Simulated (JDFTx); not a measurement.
An input for JDFTx (a modified build) (MgTl(100), CANDLE, water, 1 M NaF; bohr, hartree) and the course of its log:

```
lattice \
  6.8744456962 0.0000000000 0.0000000000 \
  0.0000000000 6.8744456962 0.0000000000 \
  0.0000000000 0.0000000000 37.0386320427
coords-type Lattice
ion Mg 0.0000000000 0.0000000000 -0.0955759156 0
ion Mg 0.0000000000 0.0000000000 0.0955759156 0
ion Tl 0.5000000000 0.5000000000 0.0000000000 0
ion-species pseudo/mg_pbe_v1.4.upf
ion-species pseudo/tl_pbe_v1.2.upf
elec-cutoff 20 100
elec-ex-corr gga-PBE
coulomb-interaction Slab 001
coulomb-truncation-embed 0 0 0
kpoint-folding 6 6 1
elec-smearing Fermi 0.01
elec-n-bands 25
target-mu -0.080481
electronic-scf nIterations 100 energyDiffThreshold 1e-07
fluid LinearPCM
pcm-variant CANDLE
fluid-solvent H2O
fluid-cation Na+ 1
fluid-anion F- 1
fluid-minimize nIterations 400 knormThreshold 1e-12
wavefunction read f0.wfns
elec-initial-eigenvals f0.eigenvals
elec-initial-fillings read f0.fillings
fluid-initial-state f0.fluidState
dump-name f0_u0.$VAR
dump End State Ecomponents EigStats BandEigs Forces ElecDensity IonicPositions Fillings Kpoints Dtot FluidDebug BoundCharge FluidDensity
```

```
[one cycle in 5 is shown, and the last three; fluid-solver lines are left out]
	FillingsUpdate:  mu: -0.080481000  nElectrons: 34.465360
SCF: Cycle:  0   G: -173.618016379484772   dG: +5.188e-02   |Residual|: 5.797e-02   |deigs|: 1.412e-07
	FillingsUpdate:  mu: -0.080481000  nElectrons: 34.239053
SCF: Cycle:  5   G: -173.639288370332991   dG: -1.458e-03   |Residual|: 4.876e-02   |deigs|: 4.270e-04
	FillingsUpdate:  mu: -0.080481000  nElectrons: 33.542866
SCF: Cycle: 10   G: -173.659821999052355   dG: -8.031e-04   |Residual|: 2.854e-02   |deigs|: 2.255e-03
	FillingsUpdate:  mu: -0.080481000  nElectrons: 33.400856
SCF: Cycle: 15   G: -173.667327161931269   dG: +9.060e-04   |Residual|: 2.083e-02   |deigs|: 1.398e-03
	FillingsUpdate:  mu: -0.080481000  nElectrons: 33.329398
SCF: Cycle: 20   G: -173.660533819702636   dG: -7.094e-03   |Residual|: 1.951e-02   |deigs|: 3.844e-03
	FillingsUpdate:  mu: -0.080481000  nElectrons: 32.737442
SCF: Cycle: 25   G: -173.658113814520448   dG: -2.567e-03   |Residual|: 7.643e-03   |deigs|: 4.322e-03
	FillingsUpdate:  mu: -0.080481000  nElectrons: 32.668135
SCF: Cycle: 30   G: -173.656978924079425   dG: -9.713e-03   |Residual|: 8.261e-03   |deigs|: 4.577e-03
	FillingsUpdate:  mu: -0.080481000  nElectrons: 31.902935
SCF: Cycle: 35   G: -173.402865028074018   dG: +4.253e-02   |Residual|: 5.566e-02   |deigs|: 4.976e-03
	FillingsUpdate:  mu: -0.080481000  nElectrons: 34.231040
SCF: Cycle: 40   G: -173.654191412102733   dG: -3.708e-02   |Residual|: 4.189e-02   |deigs|: 3.479e-02
	FillingsUpdate:  mu: -0.080481000  nElectrons: 34.722530
SCF: Cycle: 45   G: -173.540056816958781   dG: -2.633e-01   |Residual|: 7.437e-02   |deigs|: 1.639e-02
	FillingsUpdate:  mu: -0.080481000  nElectrons: 34.119959
SCF: Cycle: 50   G: -173.623920514927306   dG: -1.846e-01   |Residual|: 5.793e-02   |deigs|: 1.568e-02
	FillingsUpdate:  mu: -0.080481000  nElectrons: 31.969282
SCF: Cycle: 55   G: -173.586127625946972   dG: +3.183e-02   |Residual|: 3.173e-02   |deigs|: 5.081e-03
	FillingsUpdate:  mu: -0.080481000  nElectrons: 33.736099
SCF: Cycle: 60   G: -173.677645273402732   dG: -1.599e-01   |Residual|: 2.755e-02   |deigs|: 3.472e-02
	FillingsUpdate:  mu: -0.080481000  nElectrons: 32.419323
SCF: Cycle: 65   G: -173.641637318709371   dG: -1.290e-02   |Residual|: 1.373e-02   |deigs|: 4.526e-03
	FillingsUpdate:  mu: -0.080481000  nElectrons: 32.299454
SCF: Cycle: 70   G: -173.619457226050969   dG: +2.039e-03   |Residual|: 2.166e-02   |deigs|: 2.970e-03
	FillingsUpdate:  mu: -0.080481000  nElectrons: 31.331764
SCF: Cycle: 75   G: -173.460753390308923   dG: +2.277e-02   |Residual|: 5.242e-02   |deigs|: 2.940e-03
	FillingsUpdate:  mu: -0.080481000  nElectrons: 34.975974
SCF: Cycle: 80   G: -173.544873277772695   dG: -1.840e-02   |Residual|: 6.535e-02   |deigs|: 5.799e-02
	FillingsUpdate:  mu: -0.080481000  nElectrons: 33.075020
SCF: Cycle: 85   G: -173.665868335351348   dG: -1.240e-01   |Residual|: 2.124e-02   |deigs|: 3.655e-02
	FillingsUpdate:  mu: -0.080481000  nElectrons: 32.412982
SCF: Cycle: 90   G: -173.647834258668865   dG: -3.948e-01   |Residual|: 9.319e-03   |deigs|: 5.060e-02
	FillingsUpdate:  mu: -0.080481000  nElectrons: 32.695645
SCF: Cycle: 95   G: -173.657726446884027   dG: -4.844e-04   |Residual|: 8.890e-03   |deigs|: 4.403e-03
	FillingsUpdate:  mu: -0.080481000  nElectrons: 32.586682
SCF: Cycle: 97   G: -173.653719449849405   dG: +8.205e-04   |Residual|: 9.706e-03   |deigs|: 3.821e-03
	FillingsUpdate:  mu: -0.080481000  nElectrons: 31.880107
SCF: Cycle: 98   G: -173.596805595765261   dG: +5.691e-02   |Residual|: 2.638e-02   |deigs|: 1.551e-02
	FillingsUpdate:  mu: -0.080481000  nElectrons: 31.924810
SCF: Cycle: 99   G: -173.601604582084605   dG: -4.799e-03   |Residual|: 2.500e-02   |deigs|: 1.226e-03
SCF: None of the convergence criteria satisfied after 100 iterations.
IonicMinimize: Iter:   0  G: -173.601604582084605  |grad|_K:  0.000e+00
IonicMinimize: Converged (|grad|_K<1.000000e-04).
```

This run gave no converged result. The electronic loop ended without meeting its threshold, so the last energy, electron count and forces aren't results.
